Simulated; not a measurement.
System: C4H5O2, charge -1, multiplicity 1. It need not be the lowest isomer of its formula. Whether it binds its extra electron was not tested at this geometry. 
Geometry from a B3LYP-D3(BJ)/def2-TZVP optimisation:
```xyz
11

C      1.9317    -0.2333     0.0495
C      0.6237    -0.4700    -0.3048
O      0.1439    -1.3558    -1.0841
C     -0.4075     0.4719     0.3331
O     -0.1659     1.3862     1.1061
C     -1.8442     0.1876    -0.0759
H      2.7253    -0.8511    -0.3544
H      2.1780     0.5679     0.7312
H     -1.9356     0.2488    -1.1616
H     -2.1017    -0.8416     0.1800
H     -2.5113     0.8957     0.4171
```
Charge -1, spin multiplicity 1.

Question: Give the harmonic wavenumbers at B3LYP-D3(BJ)/def2-TZVP (finite differences of forces, unscaled).

Answer: 28, 100, 283, 389, 394, 513, 549, 633, 646, 703, 730, 942, 1012, 1024, 1156, 1283, 1357, 1435, 1447, 1450, 1600, 1714, 3033, 3098, 3115, 3130, 3226 cm⁻¹. Zero-point energy 50.0 kcal/mol.
